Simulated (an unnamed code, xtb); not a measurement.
Final energies of [dimethyl diselenide]+, multiplicity 2 in kcal/mol relative to the start "torsions set: C1-Se2-Se3-C4 = 120 deg, Se2-Se3-C4-H8 = 60 deg", each level at its own relaxed geometry (xtb for GFN2-xTB, else the unnamed code in def2-TZVP; the unnamed code runs unrestricted). A few starts can't show that the lowest structure is among them.

GFN2-xTB has no spin polarisation.

The structure taken as zero, at B3LYP (VWN5)-D3(BJ)/def2-TZVP:

```xyz
10

C      2.2735    -0.7178    -0.3945
Se     0.9268     0.3171     0.5933
Se    -0.9263    -0.3157    -0.5942
C     -2.2736     0.7176     0.3946
H      3.2155    -0.4808     0.0969
H      2.2860    -0.3889    -1.4302
H      2.0466    -1.7766    -0.3019
H     -2.0436     1.7763     0.3088
H     -2.2902     0.3828     1.4284
H     -3.2146     0.4858    -0.1010
```
Charge +1, spin multiplicity 2.

```json
[
 {"start": "torsions set: C1-Se2-Se3-C4 = 120 deg, Se2-Se3-C4-H8 = 60 deg", "ends at B3LYP (VWN5)-D3(BJ) as": "same bonds (C2h)", "GFN2-xTB": "0.0", "B3LYP (VWN5)-D3(BJ)": "0.0"},
 {"start": "torsions set: C1-Se2-Se3-C4 = 0 deg, Se2-Se3-C4-H8 = 60 deg", "ends at B3LYP (VWN5)-D3(BJ) as": "same bonds (C2v); against the zero: another conformation, C–Se–Se–C torsions 0° against 180°", "GFN2-xTB": "2.8", "B3LYP (VWN5)-D3(BJ)": "2.4"}
]
```
